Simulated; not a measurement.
## Convergence study of the k-point mesh for CaS (Fm-3m, 2 atoms in the cell)

```
CELL_PARAMETERS angstrom
      0.00000     2.83647     2.83647
      2.83647     0.00000     2.83647
      2.83647     2.83647     0.00000
ATOMIC_POSITIONS crystal
  Ca 0.00000 0.00000 0.00000
  S  0.50000 0.50000 0.50000
```

Computed with PBEsol, default PAW files made with PBE (plane waves).

Base settings: basis.ecutwfc = 30.9 Ry; kpoints.mp_grid.grid = 8 8 8; hamiltonian.xc = pbesol; hamiltonian.pseudopotentials = {kind: paw} (the program's default PAW files); scf.occupations.method = fermi_dirac; scf.occupations.width = 0.0007 Ry.

The second cell is the first with its lattice scaled by 0.98.

Only quantities that move along the ladder and can be compared are tabulated.

The count of work is k-points × plane waves × bands × iterations; it is no time. 

The starting cell has typed, rounded lattice constants, without a prior relaxation at this level. Its lattice was rescaled by up to half a per cent. The program's pressure includes its estimate of the finite-basis (Pulay) stress.

```csv
kpoints.mp_grid.grid,free energy less the last step's (meV/atom),energy of the compressed cell less the first (meV/atom),pressure (GPa),gap on the mesh (eV),count of work / last
2 2 2,315.24,36.25,2.13,1.985,0.0091
3 3 3,36.69,10.06,-0.72,2.528,0.012
4 4 4,6.42,6.16,-1.13,2.201,0.024
5 5 5,1.38,5.31,-1.22,2.341,0.030
6 6 6,0.33,5.08,-1.24,2.211,0.049
7 7 7,0.08,5.01,-1.24,2.279,0.061
8 8 8,0.02,4.99,-1.25,2.211,0.088
9 9 9,0.01,4.99,-1.25,2.253,0.11
10 10 10,0.00,4.98,-1.25,2.211,0.14
11 11 11,0.00,4.98,-1.25,2.239,0.17
12 12 12,0.00,4.98,-1.25,2.211,0.22
13 13 13,0.00,4.98,-1.25,2.231,0.26
14 14 14,0.00,4.98,-1.25,2.211,0.32
16 16 16,0.00,4.98,-1.25,2.211,0.44
18 18 18,0.00,4.98,-1.25,2.211,0.59
20 20 20,0.00,4.98,-1.25,2.211,0.78
22 22 22,0.00,4.98,-1.25,2.211,1.0
```

Coarsest kpoints.mp_grid.grid that holds the energy of the compressed cell less the first within 1 meV/atom of the last step, with all finer ones: 5 5 5, at 0.030 of the last step's count of work; the step before is off by 1.2 meV/atom.

Coarsest kpoints.mp_grid.grid that holds the free energy within 0.5 meV/atom of the last step, with all finer ones: 6 6 6, at 0.049 of the last step's count of work; the step before is off by 1.4 meV/atom.

The energy difference between the two cells stays within 1 meV/atom of the last step's from 5 5 5 on, the total only from 6 6 6 on: much of the error is common to both cells and cancels.

The gap on the mesh jumps up and down from mesh to mesh; it is no smooth measure of convergence.

Keys are those of the program.
